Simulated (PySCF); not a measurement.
Gas-phase reaction: SiI₄ + SiBr₄ = 2 SiI₂ + 2 Br₂

Energies from PySCF, thermal terms from the rigid-rotor harmonic-oscillator model, ideal gas at 1 bar. † marks an energy on the PBE0/def2-TZVP geometry and frequencies; other levels use their own. CCSD(T) freezes the core. All species are closed-shell singlets. I: scalar-relativistic def2 core potential, no spin-orbit coupling. Br: all electrons, no relativistic terms. CCSD(T) isn't extrapolated to the basis-set limit.

PBE0/def2-TZVP gives ΔH°(298 K) = 763 kJ.

Q: What do ωB97M-V/def2-TZVP†, r2SCAN/def2-TZVP†, CCSD(T)/def2-SVP† give?

A: ωB97M-V/def2-TZVP†: 780 kJ; r2SCAN/def2-TZVP†: 794 kJ; CCSD(T)/def2-SVP†: 740 kJ. For scale, ΔH°(298 K) is 763 kJ at this level, 780 kJ at ωB97M-V/def2-TZVP†, and runs from 489 to 867 kJ over the 17 levels computed († marks an energy on the PBE0/def2-TZVP geometry).
